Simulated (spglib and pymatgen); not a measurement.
Simulated powder pattern, Co Kα, λ = 1.79026 Å (kinematic, ideal powder, no thermal factors, no anomalous dispersion; the 14 strongest lines at most, above 1 %, up to 2θ = 90°):

| 2θ (°) | I/Imax (%) |
|---|---|
| 20.76 | 23 |
| 20.84 | 21 |
| 22.48 | 37 |
| 27.09 | 63 |
| 27.27 | 23 |
| 31.17 | 35 |
| 40.15 | 40 |
| 41.68 | 100 |
| 43.13 | 99 |
| 43.72 | 91 |
| 55.24 | 27 |
| 56.18 | 33 |
| 57.15 | 19 |
| 66.62 | 43 |

Problem. Which structure gives this pattern?
A. Na4FeO3, Cc (No. 9), a = 10.8307 Å, b = 5.7460 Å, c = 8.1814 Å, α = γ = 90.00°, β = 113.97°
B. NaAuO2, C2/m (No. 12), a = 6.5252 Å, b = 3.0220 Å, c = 6.1002 Å, α = γ = 90.00°, β = 118.14°
C. NaCuO2, C2/m (No. 12), a = 6.3480 Å, b = 2.7363 Å, c = 6.0512 Å, α = γ = 90.00°, β = 120.45°
D. FeBiO3, R3c, hexagonal axes (No. 161), a = b = 5.5881 Å, c = 13.9072 Å, α = β = 90.00°, γ = 120.00°

Solution. A, Na4FeO3, Cc (No. 9), a = 10.8307 Å, b = 5.7460 Å, c = 8.1814 Å, α = γ = 90.00°, β = 113.97°

Other candidates: NaCuO2, DFT-relaxed, Materials Project mp-4541; NaAuO2, DFT-relaxed, Materials Project mp-997089; FeBiO3, DFT-relaxed, Materials Project mp-23501.

Coordinates from mp-19026 of the Materials Project (computed, not measured). (spglib and pymatgen; tolerance 0.01 Å.)
